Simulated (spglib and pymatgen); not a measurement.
# Ba3(PS4)2 structure problem

This cell was written in a non-standard basis with a shifted origin.

```
CELL_PARAMETERS angstrom
      5.86425    -3.21155    -0.42724
     -7.92572    -7.60505     0.90945
      8.90907     3.05318    -5.72604
ATOMIC_POSITIONS crystal
  Ba 0.02994 0.42166 0.58565
  Ba 0.32931 0.08833 0.61962
  Ba 0.62867 0.75500 0.65359
  P  0.44504 0.42166 0.17055
  P  0.21357 0.75500 0.06869
  S  0.46563 0.43004 0.65415
  S  0.68042 0.25919 0.09765
  S  0.67425 0.42166 0.94134
  S  0.19298 0.74662 0.58509
  S  0.19298 0.25919 0.09765
  S  0.98436 0.75500 0.29790
  S  0.97820 0.91748 0.14159
  S  0.46563 0.91748 0.14159
```

Task: Reduce this cell to its standard setting and name the space group.

Result: Trigonal, point group -3m, Pearson symbol hP13; the primitive cell holds 13 atoms. Sites, in one of the equivalent choices of origin:

Space group P-3m1 (No. 164); a = b = 6.6997 Å, c = 8.7519 Å, α = β = 90.00°, γ = 120.00°

```tsv
atom	site	symmetry	x	y	z
Ba	2d	3m.	0.3333	0.6667	0.3673
Ba	1a	-3m.	0.0000	0.0000	0.0000
P	2d	3m.	0.6667	0.3333	0.2176
S	6i	.m.	0.3417	0.1709	0.3072
S	2d	3m.	0.3333	0.6667	0.0116
```

The structure is the DFT-relaxed one (GGA, GGA+U or r2SCAN) of Materials Project entry mp-561443. Analysis: spglib and pymatgen, 0.01 Å.
